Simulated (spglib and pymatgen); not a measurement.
**La₃TaO₇ in Cmmm**

```cif
data_La6O14Ta2
_chemical_formula_sum 'La6 Ta2 O14'
_space_group_name_H-M_alt 'Cmmm'
_space_group_IT_number 65
_space_group_name_Hall '-C 2 2'
_cell_length_a 7.67783
_cell_length_b 11.10890
_cell_length_c 3.95556
_cell_angle_alpha 90.000
_cell_angle_beta 90.000
_cell_angle_gamma 90.000
loop_
_atom_site_label
_atom_site_type_symbol
_atom_site_symmetry_multiplicity
_atom_site_Wyckoff_symbol
_atom_site_fract_x
_atom_site_fract_y
_atom_site_fract_z
_atom_site_occupancy
La1 La 2 a 0.00000 0.00000 0.00000 1
La2 La 4 f 0.25000 0.25000 0.50000 1
Ta1 Ta 2 b 0.00000 0.50000 0.00000 1
O1 O 2 c 0.00000 0.50000 0.50000 1
O2 O 8 p 0.30881 0.12326 0.00000 1
O3 O 4 j 0.50000 0.36988 0.50000 1
```

Question: Describe the stacking of atomic layers parallel to (001) and the surface mesh of an ideal cut.

Answer: Surface mesh 6.752 Å × 6.752 Å, angle 110.7°, area 42.65 Å². The stacking repeats (up to a lateral shift) every 3.956 Å. Layers (atoms within 0.1 Å grouped), per mesh:

```tsv
layer	height (Å)	atoms	formal charge	gap to next (Å)
1	0.00	La2 O3	0	1.98
2	1.98	La O4 Ta	0	1.98
```

With formal charges La +3, Ta +5, O -2: every layer is neutral, Tasker type I (non-polar).

Structure: Materials Project mp-1102291, relaxed with DFT. Analysis: spglib and pymatgen, 0.01 Å.
